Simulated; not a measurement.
# Starting-point dependence of the GW gap of KSrCeSbO6 (F-43m)

One-shot GW is not self-consistent; how far does the start matter for KSrCeSbO6 (F-43m)?

Main program and level: unnamed code; G0W0 on several functionals, plane waves, PAW.

In doubt: one-shot GW on d or f shells is unsure, so the values of those runs are not to be relied on.

## (1) Set-up

The structure is cubic, space group F-43m (No. 216). The conventional cell has a = 8.464 Å, b = 8.464 Å, c = 8.464 Å, α = 90.00°, β = 90.00°, γ = 90.00°. Nearest to K lie 12 O at 2.99 Å. Nearest to Sr lie 12 O at 2.99 Å. Ce has 6 O at 2.22 Å nearest. Nearest to Sb lie 6 O at 2.01 Å. Nearest to O lie 1 Sb at 2.01 Å and 1 Ce at 2.22 Å and 2 Sr at 2.99 Å and 2 K at 2.99 Å. Farther neighbours and most contacts between anions are not listed.

The cell and positions are those that the Materials Project relaxed with its own functionals (PBE, PBE+U or r2SCAN), kept fixed. Spin-orbit coupling is left out unless a step names it.

## (2) G0W0 on PBE

G0W0 replaces the xc potential by the self-energy, built once from these orbitals. Only a window of levels is corrected, while the sums run over the empty bands that the input names. This step takes PAW set soft_1 files.

This step: G0W0 on PBE, plane waves, PAW; PAW set soft_1.

Input file input.yaml:

```yaml
crystal:
  lattice:
    - [0.0, 4.23216437, 4.23216437]
    - [4.23216437, 0.0, 4.23216437]
    - [4.23216437, 4.23216437, 0.0]
  atoms:
    - { symbol: K, position: [0.75, 0.75, 0.75] }
    - { symbol: Sr, position: [0.25, 0.25, 0.25] }
    - { symbol: Ce, position: [0.0, 0.0, 0.0] }
    - { symbol: Sb, position: [0.5, 0.5, 0.5] }
    - { symbol: O, position: [0.73740685, 0.26259315, 0.26259315] }
    - { symbol: O, position: [0.26259315, 0.73740685, 0.73740685] }
    - { symbol: O, position: [0.73740685, 0.73740685, 0.26259315] }
    - { symbol: O, position: [0.26259315, 0.26259315, 0.73740685] }
    - { symbol: O, position: [0.26259315, 0.73740685, 0.26259315] }
    - { symbol: O, position: [0.73740685, 0.26259315, 0.73740685] }
kpoints:
  mp_grid: { grid: [4, 4, 4] }
hamiltonian:
  xc: pbe
  pseudopotentials: { kind: paw, paw: { folder: soft_1 } }
scf:
  occupations: { method: fixed }
gw:
  n_empty_bands: 831
  ecut_chi: 180.0
  qp_bands: [v3, c3]
  qp_kpoints: band_edges
  screening: { model: contour_deformation }
```

On the command line:

```console
dft run input.yaml --threads 2 --pin off --max-ram 92160MiB --backend cuda --events-out ev --progress --plain --runs-dir out --devices 1 --max-vram 13GiB
```

Numbers of over 12 decimals in the logs are rounded to 6 here.

Output:

```text
GPUs: using 1 of 1 available (devices: 1).
Engine: dft, x86_64-unknown-linux-gnu
Pseudopotentials: kind: paw
Pseudopotential: K, paw, valence charge 9, recommended cutoff 420 eV (normal), soft_1/K.paw
Pseudopotential: Sr, paw, valence charge 10, recommended cutoff 420 eV (normal), soft_1/Sr.paw
Pseudopotential: Ce, paw, valence charge 12, recommended cutoff 420 eV (normal), soft_1/Ce.paw
Pseudopotential: Sb, paw, valence charge 15, recommended cutoff 420 eV (normal), soft_1/Sb.paw
Pseudopotential: O, paw, valence charge 6, recommended cutoff 420 eV (normal), soft_1/O.paw
Functional definition: PBE
  parameter kappa = 0.804
  parameter beta = 0.066725
  exchange = pbe_x(kappa = kappa, mu = beta*pi^2/3)
  correlation = pbe_c(beta = beta)
device memory: the entry about to start is reckoned to put 2.5 GiB on a device that reports 29.0 GiB free (of which the cap on the GPU budget leaves the run 13.0 GiB)
GPU FFT provider: cuFFT
GPU libraries: cuBLAS 13.8.2, cuFFT 12.4.0, cuSOLVER 12.3.4
Crystal: 10 atoms, lattice volume = 151.606 Å³
Basis set: ecut = 420 eV, 2975 PW (Γ)
Bands: 51, of which v1, the nominal top of the filled ones, is band 41 counted from 1 (40 counted from 0)
Symmetry: 24 space group operations
Space group: F-43m (ITA 216), of the structure as read, at distance tolerance 5.3e-5 Å
k-points: 8 of 64 (time reversal used)
Non-local potential: K, projectors of the file, l = 0: 3, l = 1: 2, l = 2: 2
Non-local potential: Sr, projectors of the file, l = 0: 3, l = 1: 2, l = 2: 2
Non-local potential: Ce, projectors of the file, l = 0: 3, l = 1: 2, l = 2: 2, l = 3: 3
Non-local potential: Sb, projectors of the file, l = 0: 2, l = 1: 2, l = 2: 2, l = 3: 1
Non-local potential: O, projectors of the file, l = 0: 2, l = 1: 2, l = 2: 1
PAW form: soft (Blöchl's): semilocal exchange-correlation on the pseudo side does not see the compensation charge
PAW one-centre angular grid: K, 110 points (default); XC on 64 Gauss nodes
PAW one-centre angular grid: Sr, 110 points (default); XC on 64 Gauss nodes
PAW one-centre angular grid: Ce, 590 points (default); XC on 64 Gauss nodes
PAW one-centre angular grid: Sb, 590 points (default); XC on 64 Gauss nodes
PAW one-centre angular grid: O, 110 points (default); XC on 64 Gauss nodes
Initial density: superposition of atomic densities (chi_scale 0.1, normalization cell, long waves kept (reshape's long-wave potential 0.01 eV rms))
Initial wavefunctions: pseudopotential atomic-orbital guess
GPU buffer pool allocated for 91125 grid points (all kernels)
GPU transforms: local potential and band sums: pruned to the plane-wave sphere, on 45×45×45
Functional: x = pbe(κ = 0.804, μ = 0.219515), c = pbe(β = 0.066725)
SCF iter   1: F=—  HF=-21561.886313 eV  |F-HF|=—  |Δ(HF+E_count)|=         —  Δρ=1.80e-1  dr2=9.85e1  ethr=3.10e-3  ⟨swp⟩=4.9  Hψ=1569  notcnv=0  defer=50
preconditioner: auto → Resta (q_TF=auto, 2.463 Å⁻¹)  ε∞=5.4  [insulator: Δε(μ)=0.000 eV  Ē_g=12.548 eV  n_scr=50 (ndim 8)  ℏωp=26.3 eV  f_vac=0.000  ε∞_Penn≈5.4]
SCF iter   2: F=—  HF=-21570.936047 eV  |F-HF|=—  |Δ(HF+E_count)|=    9.05e0  Δρ=1.49e-1  dr2=3.72e1  ethr=3.10e-3  ⟨swp⟩=6.0  Hψ=1440  notcnv=0  defer=55
SCF iter   3: F=—  HF=-21560.753049 eV  |F-HF|=—  |Δ(HF+E_count)|=    1.02e1  Δρ=8.67e-2  dr2=1.30e1  ethr=3.10e-3  ⟨swp⟩=3.8  Hψ=974  notcnv=0  defer=46
SCF iter   4: F=—  HF=-21556.562992 eV  |F-HF|=—  |Δ(HF+E_count)|=    4.19e0  Δρ=4.46e-2  dr2=5.65e0  ethr=3.10e-3  ⟨swp⟩=4.5  Hψ=1284  notcnv=0  defer=35
SCF iter   5: F=—  HF=-21556.311510 eV  |F-HF|=—  |Δ(HF+E_count)|=   2.51e-1  Δρ=3.51e-2  dr2=3.08e0  ethr=3.10e-3  ⟨swp⟩=2.1  Hψ=583  notcnv=0  defer=26
SCF iter   6: F=—  HF=-21556.120390 eV  |F-HF|=—  |Δ(HF+E_count)|=   1.91e-1  Δρ=1.29e-2  dr2=3.46e-1  ethr=3.10e-3  ⟨swp⟩=2.9  Hψ=597  notcnv=0  defer=40
SCF iter   7: F=—  HF=-21556.068993 eV  |F-HF|=—  |Δ(HF+E_count)|=   5.14e-2  Δρ=8.89e-4  dr2=1.22e-3  ethr=4.23e-4  ⟨swp⟩=2.6  Hψ=493  notcnv=0  defer=42
SCF iter   8: F=—  HF=-21556.069488 eV  |F-HF|=—  |Δ(HF+E_count)|=   4.95e-4  Δρ=1.81e-3  dr2=7.01e-3  ethr=1.49e-6  ⟨swp⟩=2.6  Hψ=753  notcnv=0  defer=55
SCF iter   9: F=—  HF=-21556.068618 eV  |F-HF|=—  |Δ(HF+E_count)|=   8.70e-4  Δρ=3.29e-4  dr2=2.19e-4  ethr=1.49e-6  ⟨swp⟩=2.5  Hψ=737  notcnv=0  defer=55
SCF iter  10: F=—  HF=-21556.068587 eV  |F-HF|=—  |Δ(HF+E_count)|=   3.10e-5  Δρ=5.44e-5  dr2=4.68e-6  ethr=2.67e-7  ⟨swp⟩=2.1  Hψ=444  notcnv=0  defer=56
SCF iter  11: F=—  HF=-21556.068587 eV  |F-HF|=—  |Δ(HF+E_count)|=   3.81e-7  Δρ=3.40e-5  dr2=2.63e-6  ethr=5.70e-9  ⟨swp⟩=2.1  Hψ=630  notcnv=0  defer=23
SCF iter  12: F=—  HF=-21556.068586 eV  |F-HF|=—  |Δ(HF+E_count)|=   3.39e-7  Δρ=1.77e-5  dr2=6.63e-7  ethr=3.21e-9  ⟨swp⟩=1.0  Hψ=386  notcnv=0  defer=23
SCF iter  13: F=-21556.068586 eV  HF=-21556.068586 eV  |F-HF|=3.07e-8  |Δ(HF+E_count)|=   1.09e-7  Δρ=3.73e-6  dr2=2.94e-8  ethr=1.22e-10  ⟨swp⟩=12.9  Hψ=1869  notcnv=0
SCF 1 converged in 13 iterations: F = -21556.068586 eV  dr2 = 2.94e-8
  greatest PAW one-centre occupation: 0.998 electrons in one spin orbital (limit 2), on the Sb atom at site 3 (counted from 0), in its partial waves of l = 2
[...]
E_local      = -5322.763501  (includes V_loc(G=0)·N_el)
  E_nonlocal   = 1051.234005
  E_hartree    = 1966.262578
  E_xc         = -989.174544
  E_vxc        = -1136.824905  (∫ρ·V_xc dr)
  E_paw        = -14570.810032  (= ΣΔE_a)
  E_vpaw       = -777.370692  (= ΣTr[D̂ρ^β])
  E_aug_tail   = 0.004714  (compensation charges beyond the density's cutoff)
  E_ewald      = -5595.671594
  E_smearing   = -0.000000  (= −TS)
  E_closure    = -0.000000  (closes the sum)
  Σ components = -21556.068586   (vs F -21556.068586, Δ=0.00e0)
--- Band table (eV; the first three rows and the last of 8) ---
  k-point 0: bands = [... 37 lower, 6.7820, 7.8658, 7.8658, 7.8658, 9.7886, 10.0833, 10.0833, 10.0833, ... 6 higher]
  k-point 1: bands = [... 37 lower, 6.9102, 7.6604, 7.6604, 7.6878, 9.7933, 10.0573, 10.0573, 10.1180, ... 6 higher]
  k-point 2: bands = [... 37 lower, 7.1566, 7.3938, 7.4216, 7.4216, 9.7963, 9.9756, 10.0370, 10.0370, ... 6 higher]
  k-point 7: bands = [... 37 lower, 6.7711, 6.8237, 7.4473, 7.5346, 9.8003, 10.0292, 10.0610, 10.0627, ... 6 higher]
--- G₀W₀: contour deformation, 7 samples at zero and on the imaginary axis and 1 off it, 64 q-points, 831 empty bands' worth ---
  eigenvalues of the whole cell's RPA ε∞ on this k-mesh (on a slab, of 1 + 4πα/V) = 4.5168, 4.5168, 4.5168; static W/v taken at q = 0 is 0.221393
  bands read: the sum over 872 bands ends inside a degenerate multiplet in 4 slots, whose members it reads at an even weight; the widest, k=0: bands 872 to 874 (counted from 1) at 1/3 each
  gw.qp_kpoints: band_edges: 8 of 8 stored k-points solved, in 1 pass; an edge of the gap read off the rows below is read off those points alone
  `?` marks the rows in doubt; gw_qp.tsv's column doubts and the gw_qp event give each row's grounds
    ik  band        ε_KS         Σx   Σc(E_QP)       V_xc       Z   E_QP_lin       E_QP  E_QP is
     0    39      7.8658   -25.9665     4.6762   -20.6264  0.7121     7.1904     7.2020  root
     0    40      7.8658   -25.9665     4.6762   -20.6264  0.7121     7.1904     7.2020  root
     0    41      7.8658   -25.9665     4.6762   -20.6264  0.7121     7.1904     7.2020  root
     0    42      9.7886   -22.5443   -13.0694   -37.4809  0.5658    12.0183    11.6558  root ?
     0    43     10.0833   -23.6980   -12.1419   -37.6596  0.5674    12.2424    11.9030  root ?
     0    44     10.0833   -23.6980   -12.1419   -37.6596  0.5674    12.2424    11.9030  root ?
     1    39      7.6604   -25.6297     4.5877   -20.3726  0.7111     6.9785     6.9911  root
     1    40      7.6604   -25.6297     4.5877   -20.3726  0.7111     6.9785     6.9911  root
     1    41      7.6878   -25.8347     4.5611   -20.6365  0.7081     7.0396     7.0508  root
     1    42      9.7933   -22.5854   -13.0905   -37.5425  0.5653    12.0245    11.6598  root ?
     1    43     10.0573   -23.6484   -12.2108   -37.6948  0.5682    12.2337    11.8929  root ?
     1    44     10.0573   -23.6484   -12.2108   -37.6948  0.5682    12.2337    11.8929  root ?
     2    39      7.3938   -25.7235     4.4893   -20.6339  0.6990     6.7825     6.7935  root
     2    40      7.4216   -25.5989     4.2900   -20.6603  0.7150     6.7613     6.7730  root
     2    41      7.4216   -25.5989     4.2900   -20.6603  0.7150     6.7613     6.7730  root
     2    42      9.7963   -22.6031   -13.1084   -37.5776  0.5649    12.0284    11.6624  root ?
     2    43      9.9756   -24.0078   -10.9614   -36.8850  0.5960    12.1861    11.8915  root ?
     2    44     10.0370   -23.6334   -12.2555   -37.7369  0.5688    12.2268    11.8851  root ?
     3    39      7.4743   -25.4266     4.5559   -20.2026  0.7080     6.7931     6.8063  root
     3    40      7.4743   -25.4266     4.5559   -20.2026  0.7080     6.7931     6.8063  root
     3    41      7.8459   -25.9094     4.6738   -20.5697  0.7119     7.1682     7.1800  root
     3    42      9.7950   -22.5997   -13.1000   -37.5661  0.5650    12.0267    11.6613  root ?
     3    43     10.0593   -23.6392   -12.1453   -37.6170  0.5689    12.2293    11.8918  root ?
     3    44     10.0593   -23.6392   -12.1453   -37.6170  0.5689    12.2293    11.8918  root ?
     4    39      7.1726   -25.3478     4.4320   -20.2672  0.7049     6.5104     6.5240  root
     4    40      7.2046   -25.2622     4.3247   -20.2659  0.7127     6.5192     6.5330  root
     4    41      7.6772   -25.7383     4.5794   -20.5001  0.7104     7.0064     7.0184  root
     4    42      9.7987   -22.6270   -13.1195   -37.6122  0.5646    12.0314    11.6644  root ?
     4    43     10.0278   -23.6825   -12.0910   -37.6316  0.5723    12.2227    11.8860  root ?
     4    44     10.0443   -23.6533   -12.2192   -37.7169  0.5689    12.2297    11.8887  root ?
     5    39      7.3883   -25.6012     4.2337   -20.7396  0.7137     6.7496     6.7605  root
     5    40      7.4876   -25.3409     4.5745   -20.0725  0.7114     6.7794     6.7937  root
     5    41      7.4879   -25.6077     4.5335   -20.4376  0.7045     6.8392     6.8512  root
     5    42      9.7977   -22.6213   -13.1122   -37.5994  0.5647    12.0300    11.6635  root ?
     5    43     10.0244   -23.6425   -12.1244   -37.6265  0.5722    12.2213    11.8840  root ?
     5    44     10.0753   -23.6653   -12.1344   -37.6220  0.5680    12.2357    11.8975  root ?
     6    39      6.8987   -25.1709     4.3761   -20.1406  0.7037     6.2295     6.2445  root
     6    40      6.8987   -25.1709     4.3761   -20.1406  0.7037     6.2295     6.2445  root
     6    41      7.8260   -25.8549     4.6718   -20.5155  0.7117     7.1464     7.1584  root
     6    42      9.7992   -22.6271   -13.1233   -37.6161  0.5645    12.0322    11.6649  root ?
     6    43     10.0188   -23.6495   -12.1962   -37.7055  0.5707    12.2180    11.8786  root ?
     6    44     10.0188   -23.6495   -12.1962   -37.7055  0.5707    12.2180    11.8786  root ?
     7    39      6.8237   -24.9529     4.5543   -19.6811  0.7045     6.0863     6.1062  root
     7    40      7.4473   -25.3753     4.5377   -20.1508  0.7111     6.7467     6.7604  root
     7    41      7.5346   -25.5669     4.5880   -20.3134  0.7078     6.8561     6.8691  root
     7    42      9.8003   -22.6404   -13.1283   -37.6341  0.5644    12.0334    11.6658  root ?
     7    43     10.0292   -23.5910   -12.2142   -37.6553  0.5697    12.2177    11.8794  root ?
     7    44     10.0610   -23.7060   -12.2210   -37.7645  0.5682    12.2424    11.8985  root ?
[key lines of the parts left out:]
SCF converged after 13 iterations
Free energy (F): -21556.068586 eV
Fermi energy:    7.865832 eV
```

Elapsed: 86 s, on 1 × NVIDIA H100 80GB HBM3 (shared by 6 runs) with 2 threads of AMD EPYC 7R13 (Zen 3), shared host; peak memory 2.6 GiB; 2.3 min of CPU time.

This step gave:

```
bands summed                                 : 872
RPA ε∞ on this mesh (eigenvalues)            : 4.517, 4.517, 4.517
plane waves in the screening matrix          : 869
q-points in the mesh                         : 64
G0W0 gap on the mesh                         : 4.454 eV
k of the valence top                         : 0, 0, 0
k of the conduction bottom                   : 0, 0, 0
starting gap on the mesh                     : 1.923 eV
Z at the valence top                         : 0.7121
Z at the conduction bottom                   : 0.5658
least direct G0W0 gap on the computed points : 4.454 eV
```

The gap on the mesh goes from 1.92 eV to 4.45 eV, a correction of +2.53 eV. The program marks an edge row as in doubt. Between the two edge states, bare exchange in place of the xc potential would open the gap by 20.28 eV, and correlation takes back 17.75 eV.

(Continued in part 2 of 2.)

[Paths, hosts, dates, memory and timing lines, banners, echoed tables and standing remarks are left out of the program output.]

[Logs are printed without paths, hosts, clocks, repeated set-up lines and the standing remarks that a program may print on its own settings, such as how far it seeks lower states.]

[Runs of the session that timed out or met a known fault of the program may be left out.]

[Cells called generated may have been cut or substituted from an entry of the Crystallography Open Database or the Materials Project.]

[Hosts, paths, dates, database ids (printed as entryN), source tags and the programs' standing remarks are cut or masked in the printed files.]
